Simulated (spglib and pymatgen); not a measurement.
# Cs$_{2}$NaTiF$_{6}$: a form to analyse

The cell below is in an arbitrary setting: basis, origin, orientation and order of atoms are not standard.

```
Cs2NaTiF6
1.0
    3.20920     5.55850    15.25034
   -3.20920     5.55850    15.25034
   -6.41840     0.00000    15.25034
Cs F Na Ti
6 18 3 3
Direct
  0.77243   0.21347   0.45326
  0.95620   0.69637   0.30369
  0.26230   0.39027   0.60979
  0.76886   0.55037   0.78302
  0.26586   0.05337   0.28002
  0.07853   0.90737   0.75936
  0.28806   0.66797   0.48382
  0.59576   0.87427   0.30832
  0.14336   0.32667   0.30832
  0.74326   0.75757   0.93902
  0.74666   0.39097   0.12402
  0.30061   0.97332   0.83742
  0.29146   0.84617   0.12402
  0.73267   0.10922   0.26947
  0.30061   0.54127   0.26947
  0.43896   0.18187   0.30232
  0.28806   0.21277   0.93902
  0.30206   0.49452   0.79357
  0.73411   0.63042   0.22563
  0.43896   0.72947   0.75472
  0.89137   0.27707   0.75472
  0.59576   0.42187   0.76073
  0.74666   0.93577   0.57922
  0.73411   0.06247   0.79357
  0.01736   0.30187   0.03152
  0.32683   0.65907   0.00766
  0.70790   0.94467   0.05539
  0.51736   0.80187   0.53152
  0.51080   0.14177   0.85829
  0.52393   0.46197   0.20476
```

### Question
What is the symmetry of this crystal? Give space group, standard cell and sites.

### Answer
Trigonal, point group -3m, Pearson symbol hP30; the primitive cell holds 30 atoms. Sites, in one of the equivalent choices of origin:

Space group P-3m1 (No. 164); a = b = 6.418 Å, c = 15.250 Å, α = β = 90.00°, γ = 120.00°

```tsv
atom	site	symmetry	x	y	z
Cs	2d	3m.	0.3333	0.6667	0.0884
Cs	2c	3m.	0.0000	0.0000	0.2485
Cs	2d	3m.	0.3333	0.6667	0.3945
Na	2d	3m.	0.6667	0.3333	0.3572
Na	1a	-3m.	0.0000	0.0000	0.0000
Ti	2d	3m.	0.6667	0.3333	0.1601
Ti	1b	-3m.	0.0000	0.0000	0.5000
F	6i	.m.	0.3632	0.1816	0.0891
F	6i	.m.	0.5226	0.0453	0.2394
F	6i	.m.	0.3016	0.1508	0.4276
```

Coordinates from mp-562050 of the Materials Project (computed, not measured). Worked out with spglib and pymatgen to 0.01 Å.
